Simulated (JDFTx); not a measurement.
YAu2(001) slab cut from bulk YAu2 (space group I4/mmm, indices of the conventional cell, lattice of the Materials Project entry mp-1018113, not re-optimised): 6 atoms in 6 planes, a 1x1 cell of 13.86 Å² (|a| = 3.723, |b| = 3.723 Å), 7.5 Å between the outermost planes, Au outermost, slab composition Y2Au4, cell height 23.5 Å, 6×6×1 k mesh, Fermi smearing 0.01 Ha, no spin polarisation. Whether this polymorph is the ambient one wasn't checked.

Profiles through the double layer of this slab, charged, in nonlinear PCM (GLSSA13), water, 0.5 M KCl; PBE, GBRV ultrasoft potentials, plane waves to 20/100 Ha, a modified build of JDFTx. z is the height above the outermost atoms, φ the plane-averaged electrostatic potential energy of an electron (zero in the bulk liquid), ρ_b the bound charge of solvent and ions, s the cavity shape function (0 in the solid, 1 in the liquid).

```tsv
z (Å)	n (e/Å³)	s	φ (eV)	ρ_b (10⁻³ e/Å³)
0.93	0.1307	0.01	-0.984	-0.62
1.40	0.0353	0.07	-0.337	1.10
1.87	0.0104	0.38	0.004	2.45
2.34	0.0032	0.87	0.029	2.87
2.81	0.0010	1.00	0.027	1.18
3.28	0.0003	1.00	0.024	0.39
3.75	0.0001	1.00	0.022	0.14
4.22	0.0000	1.00	0.019	0.05
4.69	0.0000	1.00	0.017	0.02
5.16	0.0000	1.00	0.015	0.01
5.63	0.0000	1.00	0.014	0.01
6.10	0.0000	1.00	0.012	0.00
6.57	0.0000	1.00	0.011	0.00
7.04	0.0000	1.00	0.010	0.00
7.51	0.0000	1.00	0.009	0.00
```

### Question
Is the electrode positively or negatively charged, and roughly by how much?

### Answer
Negatively: σ = -5.6 μC/cm² per face. The liquid's bound charge is of the opposite sign overall, and far from the surface φ decays with the screening length (4.3 Å).
